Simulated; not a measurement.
A geometry relaxed with PBE-D3(BJ)/def2-TZVP, charge 0, multiplicity 2:

```xyz
4

Br    -0.8993     1.9159    -0.1832
Si     0.0018     0.0011     0.5467
Br    -1.2107    -1.7368    -0.1747
Br     2.1082    -0.1802    -0.1888
```

Write the SMILES of this molecule.

`Br[Si](Br)Br`
